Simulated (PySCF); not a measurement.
Gas-phase reaction: C₂H₆ + C ⇌ C₃H₆ (cyclic)

Method: PySCF energies plus ideal-gas RRHO corrections (1 bar). Table values come from the NASA 1993 polynomials. † marks an energy on the PBE0/def2-TZVP geometry and frequencies; other levels use their own. MP2 freezes the core. Open shells (unrestricted): C (multiplicity 3, electronic degeneracy 9); the rest are closed-shell singlets. Spin-orbit splitting is ignored; it lowers the true energy and changes the entropy of C. B3LYP is the form with VWN-RPA correlation. MP2 isn't extrapolated to the basis-set limit; its ΔH°(298 K) is -587.1 kJ in def2-SVP and -593.9 kJ in def2-TZVPP. The harmonic model lacks anharmonicity and excited electronic states, which grow with temperature; levels with a mode under 35 cm⁻¹ are left out. Internal rotation in C₂H₆ is treated as a harmonic vibration of one conformer, which makes the entropy rough.

```json
[
 {"level": "table", "ΔH°(298 K), kJ": "-579.5", "minus table": "-", "ΔG°(2000 K), kJ": "-272.3"},
 {"level": "B3LYP/def2-TZVP†", "ΔH°(298 K), kJ": "-566.0", "minus table": "13.5", "ΔG°(2000 K), kJ": "-258.4"},
 {"level": "BLYP/def2-TZVP†", "ΔH°(298 K), kJ": "-564.5", "minus table": "15.0", "ΔG°(2000 K), kJ": "-256.9"},
 {"level": "MP2/def2-TZVPP†", "ΔH°(298 K), kJ": "-593.9", "minus table": "-14.4", "ΔG°(2000 K), kJ": "-286.3"},
 {"level": "PBE/def2-SVP", "ΔH°(298 K), kJ": "-638.4", "minus table": "-58.9", "ΔG°(2000 K), kJ": "-333.7"},
 {"level": "PBE0/def2-SVP†", "ΔH°(298 K), kJ": "-619.5", "minus table": "-40.0", "ΔG°(2000 K), kJ": "-311.9"},
 {"level": "PBE0/def2-TZVP", "ΔH°(298 K), kJ": "-605.1", "minus table": "-25.6", "ΔG°(2000 K), kJ": "-297.5"},
 {"level": "r2SCAN/def2-TZVP†", "ΔH°(298 K), kJ": "-589.0", "minus table": "-9.5", "ΔG°(2000 K), kJ": "-281.4"}
]
```
